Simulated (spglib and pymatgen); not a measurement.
## Eu(Mo$_{3}$S$_{4}$)$_{2}$: a form to analyse

```cif
data_Eu3Mo18S24
_chemical_formula_sum 'Eu3 Mo18 S24'
_space_group_name_H-M_alt 'R-3 :H'
_space_group_IT_number 148
_space_group_name_Hall '-R 3'
_cell_length_a 9.21465
_cell_length_b 9.21465
_cell_length_c 11.53778
_cell_angle_alpha 90.000
_cell_angle_beta 90.000
_cell_angle_gamma 120.000
loop_
_atom_site_label
_atom_site_type_symbol
_atom_site_symmetry_multiplicity
_atom_site_Wyckoff_symbol
_atom_site_fract_x
_atom_site_fract_y
_atom_site_fract_z
_atom_site_occupancy
Eu1 Eu 3 a 0.00000 0.00000 0.00000 1
Mo1 Mo 18 f 0.01516 0.17326 0.40385 1
S1 S 6 c 0.00000 0.00000 0.24425 1
S2 S 18 f 0.00567 0.37623 0.25050 1
```

Task: Which lines does a powder of this crystal give with Cu Kα radiation (λ = 1.54184 Å)?

Result: Simulated powder pattern, Cu Kα, λ = 1.54184 Å (kinematic, ideal powder, no thermal factors, no anomalous dispersion; the 30 strongest lines at most, above 1 %, up to 2θ = 90°):

```tsv
2θ (°)	I/Imax (%)	hkl
13.49	100	(1 0 -1 1)
18.98	77	(0 1 -1 2)
19.26	63	(1 1 -2 0)
23.13	23	(0003)
23.59	28	(0 2 -2 1)
30.27	24	(1 1 -2 3)+(2 -1 -1 3)
30.64	80	(3 -1 -2 1)+(2 1 -3 1)
33.53	58	(3 -2 -1 2)+(1 2 -3 2)
33.69	10	(3 0 -3 0)
38.51	13	(0 2 -2 4)
40.70	59	(0 1 -1 5)
41.55	79	(4 -3 -1 1)+(1 3 -4 1)
43.41	63	(2 1 -3 4)+(3 -1 -2 4)
43.81	35	(3 1 -4 2)+(4 -1 -3 2)
45.92	99	(4 -2 -2 3)+(2 2 -4 3)
47.27	15	(0006)
50.47	23	(5 -2 -3 1)+(3 2 -5 1)
52.09	17	(1 3 -4 4)+(4 -3 -1 4)
52.44	22	(5 -3 -2 2)+(2 3 -5 2)
52.55	11	(1 4 -5 0)+(4 1 -5 0)
58.15	9.3	(5 -4 -1 3)+(5 -1 -4 3)
59.83	33	(3 2 -5 4)+(5 -2 -3 4)
62.96	22	(4 -2 -2 6)+(2 2 -4 6)
70.85	24	(6 0 -6 0)
71.35	11	(4 -3 -1 7)+(1 3 -4 7)
71.93	8.6	(5 0 -5 5)
72.67	10	(3 -2 -1 8)+(1 2 -3 8)
78.57	16	(1 5 -6 5)+(6 -5 -1 5)
85.76	8.9	(5 -3 -2 8)+(2 3 -5 8)
86.98	16	(2 2 -4 9)+(4 -2 -2 9)
```

Structure: Materials Project mp-3627, relaxed with DFT. (spglib and pymatgen; tolerance 0.01 Å.)
